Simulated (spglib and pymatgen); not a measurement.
# CaNdAl3O7 in Cmm2

```cif
data_Al12Ca4Nd4O28
_chemical_formula_sum 'Ca4 Nd4 Al12 O28'
_space_group_name_H-M_alt 'Cmm2'
_space_group_IT_number 35
_space_group_name_Hall 'C 2 -2'
_cell_length_a 10.97945
_cell_length_b 11.13835
_cell_length_c 5.16376
_cell_angle_alpha 90.000
_cell_angle_beta 90.000
_cell_angle_gamma 90.000
loop_
_atom_site_label
_atom_site_type_symbol
_atom_site_symmetry_multiplicity
_atom_site_Wyckoff_symbol
_atom_site_fract_x
_atom_site_fract_y
_atom_site_fract_z
_atom_site_occupancy
Ca1 Ca 4 d 0.34030 0.00000 0.51610 1
Nd1 Nd 4 e 0.00000 0.16340 0.49050 1
Al1 Al 4 d 0.14540 0.00000 0.95920 1
Al2 Al 4 e 0.00000 0.35830 0.04240 1
Al3 Al 4 c 0.25000 0.25000 0.99580 1
O1 O 8 f 0.21140 0.12530 0.80050 1
O2 O 8 f 0.12370 0.28340 0.19620 1
O3 O 4 d 0.13700 0.00000 0.29760 1
O4 O 4 e 0.00000 0.35500 0.70510 1
O5 O 2 b 0.00000 0.50000 0.18880 1
O6 O 2 a 0.00000 0.00000 0.81100 1
```

**Question.** How many optical modes are there at Γ, of which symmetry, and which show in IR and Raman spectra?

**Answer.** Point group mm2, 24 atoms in the primitive cell, 72 modes. Γ = 21A1 + 13A2 + 19B1 + 19B2. Acoustic: A1 + B1 + B2. IR active: 20A1 + 18B1 + 18B2. Raman active: 20A1 + 13A2 + 18B1 + 18B2. Silent: none. (Labels as in phonopy's character tables, standard setting.)

Coordinates from mp-1227115 of the Materials Project (computed, not measured). Worked out with spglib and pymatgen to 0.01 Å.
